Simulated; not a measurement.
Planning a run of the program on Sb2Se3 (Antimonselite). The input:

```yaml
crystal:
  lattice:
    - [11.77, 0.0, 0.0]
    - [0.0, 3.962, 0.0]
    - [0.0, 0.0, 11.62]
  atoms:
    - { symbol: Sb, position: [0.0305, 0.25, 0.328] }
    - { symbol: Sb, position: [0.9695, 0.75, 0.672] }
    - { symbol: Sb, position: [0.4695, 0.75, 0.828] }
    - { symbol: Sb, position: [0.5305, 0.25, 0.172] }
    - { symbol: Sb, position: [0.1478, 0.75, 0.0397] }
    - { symbol: Sb, position: [0.8522, 0.25, 0.9603] }
    - { symbol: Sb, position: [0.3522, 0.25, 0.5397] }
    - { symbol: Sb, position: [0.6478, 0.75, 0.4603] }
    - { symbol: Se, position: [0.0534, 0.25, 0.8732] }
    - { symbol: Se, position: [0.9466, 0.75, 0.1268] }
    - { symbol: Se, position: [0.4466, 0.75, 0.3732] }
    - { symbol: Se, position: [0.5534, 0.25, 0.6268] }
    - { symbol: Se, position: [0.1302, 0.75, 0.4434] }
    - { symbol: Se, position: [0.8698, 0.25, 0.5566] }
    - { symbol: Se, position: [0.3698, 0.25, 0.9434] }
    - { symbol: Se, position: [0.6302, 0.75, 0.0566] }
    - { symbol: Se, position: [0.2132, 0.25, 0.1935] }
    - { symbol: Se, position: [0.7868, 0.75, 0.8065] }
    - { symbol: Se, position: [0.2868, 0.75, 0.6935] }
    - { symbol: Se, position: [0.7132, 0.25, 0.3065] }
kpoints:
  mp_grid: { grid: [2, 4, 2] }
hamiltonian:
  xc: pbe
scf:
  occupations: { method: fixed }
gw:
  n_empty_bands: 1419
  ecut_chi: 110.0
  qp_bands: [v2, c2]
  qp_kpoints: band_edges
  screening: { model: contour_deformation }
```

```sh
dft run input.yaml --threads 32 --pin off --max-ram 82944MiB --backend cuda --events-out ev --progress --plain --runs-dir out --devices 1 --max-vram 78GiB
```

Question: Estimate wall time and host memory on 1 × NVIDIA GB200 (shared by 2 runs) with 32 threads of Arm Neoverse V2, shared host.

It took 1.9 min; on shared hardware allow 58 s to 3.8 min. Peak host memory was 8.8 GiB. The sizes that set the cost: 10641 plane waves a state, 12 irreducible k points, 1575 bands summed, 1449 plane waves in the screening and 8 SCF cycles.

The screening grows as filled bands × empty bands × pairs of k points, times the square of the screening basis for the matrix.

[Paths, hosts, dates, memory and timing lines, banners, echoed tables and standing remarks are left out of the program output.]

[Logs are printed without paths, hosts, clocks, repeated set-up lines and the standing remarks that a program may print on its own settings, such as how far it seeks lower states.]

[Runs of the session that timed out or met a known fault of the program may be left out.]

[Cells called generated may have been cut or substituted from an entry of the Crystallography Open Database or the Materials Project.]

[Hosts, paths, dates, database ids (printed as entryN), source tags and the programs' standing remarks are cut or masked in the printed files.]
